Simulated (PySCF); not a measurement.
Gas-phase reaction: GeF₄ + 6 HBr → GeH₃F + 3 Br₂ + 3 HF

Method: PySCF energies plus ideal-gas RRHO corrections (1 bar). † marks an energy on the PBE0/def2-TZVP geometry and frequencies. CCSD(T) freezes the core. All species are closed-shell singlets. Br, Ge: all electrons, no relativistic terms. CCSD(T) isn't extrapolated to the basis-set limit.

HF/def2-TZVP† gives ΔH°(298 K) = 544 kJ.

Task: What do ωB97M-V/def2-TZVP†, PBE0/def2-QZVP†, CCSD(T)/def2-SVP† give?

Result: ωB97M-V/def2-TZVP†: 491 kJ; PBE0/def2-QZVP†: 452 kJ; CCSD(T)/def2-SVP†: 569 kJ. For scale, ΔH°(298 K) is 544 kJ at this level, 491 kJ at ωB97M-V/def2-TZVP†, and runs from 332 to 596 kJ over the 20 levels computed.
